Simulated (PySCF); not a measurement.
Gas-phase reaction: 4 GeO + 2 FO → 3 GeO2 + GeF2

Energies from PySCF (xtb for GFN2), thermal terms from the rigid-rotor harmonic-oscillator model, ideal gas at 1 bar. † marks an energy on the PBE0/def2-TZVP geometry and frequencies; other levels use their own. 6-31G* has spherical d functions here. Open shells (unrestricted): FO (multiplicity 2, electronic degeneracy 4); the rest are closed-shell singlets. GFN2 has no spin-polarisation term. Spin-orbit splitting is ignored; it lowers the true energy and changes the entropy of FO. B3LYP is the form with VWN-RPA correlation. Ge: all electrons, no relativistic terms. GeO2: computed as isolated molecules; such fragments, hydroxides, amides, oligomers or adducts are transient or little studied in the gas. The harmonic model lacks anharmonicity and excited electronic states, which grow with temperature; levels with a mode under 35 cm⁻¹ are left out.

ΔH° and ΔS° at 298 K: B3LYP/6-31G* -690 kJ, -318 J/K; BLYP/def2-TZVP† -801 kJ, -324 J/K; GFN2-xTB -1015 kJ, -304 J/K.

Problem. With the heat capacities included, give log10 K (1 bar) at 600, 1000, 1400, 1600, 2500 K from B3LYP/6-31G*, BLYP/def2-TZVP†, GFN2-xTB.

Solution. 
| T (K) | B3LYP/6-31G* | BLYP/def2-TZVP† | GFN2-xTB |
|---|---|---|---|
| 600 | 43.6 | 52.9 | 72.7 |
| 1000 | 19.8 | 25.3 | 37.6 |
| 1400 | 9.8 | 13.6 | 22.8 |
| 1600 | 6.7 | 9.9 | 18.2 |
| 2500 | -1.1 | 0.9 | 6.6 |
